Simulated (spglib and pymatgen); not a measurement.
Space group C2/c (No. 15); a = 10.955 Å, b = 10.683 Å, c = 7.498 Å, α = 90.00°, β = 130.27°, γ = 90.00°

| atom | site | symmetry | x | y | z |
|---|---|---|---|---|---|
| Tb | 4e | 2 | 0.0000 | 0.2241 | 0.2500 |
| Tl | 4e | 2 | 0.0000 | 0.2057 | 0.7500 |
| W | 8f | 1 | 0.1951 | 0.4948 | 0.2186 |
| O | 8f | 1 | 0.3129 | 0.0668 | 0.0592 |
| O | 8f | 1 | 0.2802 | 0.3434 | 0.3751 |
| O | 8f | 1 | 0.0203 | 0.3904 | 0.4675 |
| O | 8f | 1 | 0.1309 | 0.0855 | 0.1898 |

Question: Do the factor-group analysis of the Γ-point phonons.

Answer: Point group 2/m, 24 atoms in the primitive cell, 72 modes. Γ = 17Ag + 19Bg + 17Au + 19Bu. Acoustic: Au + 2Bu. IR active: 16Au + 17Bu. Raman active: 17Ag + 19Bg. Silent: none. (Labels as in phonopy's character tables, standard setting.)

Question: State what symmetry allows for the dielectric, piezoelectric and elastic tensors.

Answer: Point group: 2/m
Centre of inversion: yes
Chiral (Sohncke) group: no
Spontaneous polarisation: forbidden
Dielectric tensor: 4 independent; non-zero ε11, ε22, ε33, ε13
Piezoelectric tensor: all zero
Elastic tensor: 13 independent; non-zero C11, C12, C13, C15, C22, C23, C25, C33, C35, C44, C46, C55, C66

(Cartesian frame: b along y, a along x; Voigt indices.)

Coordinates from mp-1208360 of the Materials Project (computed, not measured). Analysis: spglib and pymatgen, 0.01 Å.
